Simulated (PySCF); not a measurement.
Gas-phase reaction: 2 GeS + 4 O₂ = Ge₂O₂ + 2 SO₃

Computed with PySCF (xtb for GFN2) and rigid-rotor harmonic-oscillator thermochemistry at 1 bar. † marks an energy on the PBE0/def2-TZVP geometry and frequencies; other levels use their own. CCSD(T) freezes the core. Open shells (unrestricted): O₂ (multiplicity 3); the rest are closed-shell singlets. GFN2 has no spin-polarisation term. Ge: all electrons, no relativistic terms. Ge₂O₂: computed as isolated molecules; such fragments, hydroxides, amides, oligomers or adducts are transient or little studied in the gas. CCSD(T) isn't extrapolated to the basis-set limit; its ΔH°(298 K) is -702.6 kJ in def2-SVP and -1207.8 kJ in def2-TZVPP. The harmonic model lacks anharmonicity and excited electronic states, which grow with temperature; levels with a mode under 35 cm⁻¹ are left out. Warning, large T1 diagnostic: GeS (CCSD(T)/def2-SVP†).

ΔH° and ΔS° at 298 K: CCSD(T)/def2-SVP† -703 kJ, -480 J/K; GFN2-xTB -2253 kJ, -466 J/K; HF/def2-TZVP† -832 kJ, -480 J/K; PBE0/def2-SVP† -756 kJ, -480 J/K; ωB97M-V/def2-TZVP† -1228 kJ, -480 J/K; ωB97X-V/def2-TZVP† -1182 kJ, -480 J/K.

### Question
With the heat capacities included, give log10 K (1 bar) at 600, 800, 1200, 1400, 2000 K from CCSD(T)/def2-SVP†, GFN2-xTB, HF/def2-TZVP†, PBE0/def2-SVP†, ωB97M-V/def2-TZVP†, ωB97X-V/def2-TZVP†.

### Answer
| T (K) | CCSD(T)/def2-SVP† | GFN2-xTB | HF/def2-TZVP† | PBE0/def2-SVP† | ωB97M-V/def2-TZVP† | ωB97X-V/def2-TZVP† |
|---|---|---|---|---|---|---|
| 600 | 36.0 | 171.9 | 47.3 | 40.7 | 81.7 | 77.8 |
| 800 | 20.7 | 122.9 | 29.2 | 24.2 | 55.0 | 52.1 |
| 1200 | 5.6 | 74.1 | 11.2 | 7.9 | 28.5 | 26.5 |
| 1400 | 1.3 | 60.2 | 6.2 | 3.3 | 20.9 | 19.2 |
| 2000 | -6.3 | 35.3 | -2.9 | -4.9 | 7.4 | 6.2 |
